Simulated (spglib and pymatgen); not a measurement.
ErBi2BrO4: tetragonal, a = 3.8987 Å, b = 3.8987 Å, c = 9.2870 Å, α = 90.00°, β = 90.00°, γ = 90.00°.

Give the spacings of the planes (3 -1 3) and (302) and the angle between them.

d(3 -1 3) = 1.145 Å, d(302) = 1.251 Å, angle between normals 18.5°; both lie in the zone [-2 3 3].

Give the spacings of the planes (2 1 -1) and (3 3 -1) and the angle between them.

d(2 1 -1) = 1.714 Å, d(3 3 -1) = 0.914 Å, angle between normals 18.9°; both lie in the zone [2 -1 3].

Compute d for (221) and (-1 3 0) and their interplanar angle.

d(221) = 1.363 Å, d(-1 3 0) = 1.233 Å, angle between normals 63.7°; both lie in the zone [-3 -1 8].

The structure is the DFT-relaxed one (GGA, GGA+U or r2SCAN) of Materials Project entry mp-546621. Analysis: spglib and pymatgen, 0.01 Å.
